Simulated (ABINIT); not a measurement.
ABINIT 10.0.3, DFT, PBE, plane waves, JTH v2.0 PBE PAW: BaPbO3 (from the phase in space group 221, mp-21280) (O3BaPb), 5 atoms. Basis and mesh were picked for this test and aren't claimed converged.

cell: 4.36, 4.36, 4.36 Å; 90, 90, 90°
task: scf
ecut: 17.5 Ha
pawecutdg: 35 Ha
nband: 24
k mesh (ngkpt): 4×4×4
shiftk: 0×0×0
nstep: 100
tolvrs: 1e-09
occopt: 7
tsmear: 0.002 Ha
prtwf: 0
prtden: 0
paral_kgb: 1
ranks over k-points and spins (np_spkpt): 2
ranks over bands (npband): 1
ranks over FFT planes (npfft): 1
bands a rank in one block (bandpp): 24
wfoptalg: 114
nline: 4 (default)
kptopt: 1 (default)
k-points after symmetry: 10
bands: 24
symmetry operations: 48

Settings of this run: diemac = 12, dielng = 1.07748, iscf = 12; 2 ranks.

```
iteration  deltaE (Ha)     residm      nres2
---------  -----------  ---------  ---------
1           -1.357E+02  5.287E-04  3.594E+01
2            8.643E-02  3.051E-06  3.256E+01
3            2.232E-02  1.298E-05  1.720E+01
4            2.317E-02  2.877E-05  1.244E+01
5            1.041E-02  1.136E-05  7.844E+00
6            9.072E-03  1.356E-05  5.378E+00
7            4.907E-03  5.632E-06  3.518E+00
8            3.847E-03  6.071E-06  2.379E+00
9            2.251E-03  2.761E-06  1.573E+00
10           1.668E-03  2.599E-06  1.060E+00
11           1.024E-03  1.321E-06  7.042E-01
12           7.323E-04  1.117E-06  4.733E-01
13           4.633E-04  6.188E-07  3.154E-01
14           3.239E-04  4.852E-07  2.117E-01
…                    …          …          …
32           2.200E-07  3.291E-10  1.532E-04
33           1.621E-07  2.195E-10  1.025E-04
34           9.629E-08  1.473E-10  6.862E-05
35           7.442E-08  9.836E-11  4.592E-05
36           4.163E-08  6.595E-11  3.073E-05
37           3.455E-08  4.407E-11  2.057E-05
38           1.765E-08  2.953E-11  1.377E-05
39           1.629E-08  1.974E-11  9.213E-06
…                    …          …          …
55           1.214E-10  3.201E-14  1.493E-08
56          -6.693E-11  2.142E-14  9.992E-09
57           7.751E-11  1.434E-14  6.687E-09
58          -4.439E-11  9.596E-15  4.476E-09
59           4.650E-11  6.422E-15  2.996E-09
60          -3.402E-11  4.298E-15  2.005E-09
61           3.286E-11  2.877E-15  1.342E-09
62          -2.211E-11  1.926E-15  8.981E-10
```

It converged after 62 SCF iterations.

Question: The cycle is slow. Which setting should be changed?

Answer: Several could match; the one computed here: iscf = 14 (12 SCF iterations) or iscf = 13 (15 SCF iterations), all else kept. The first change moves the result by: energy under 0.001 meV/atom, pressure under 0.001 GPa. Counts are of single runs.
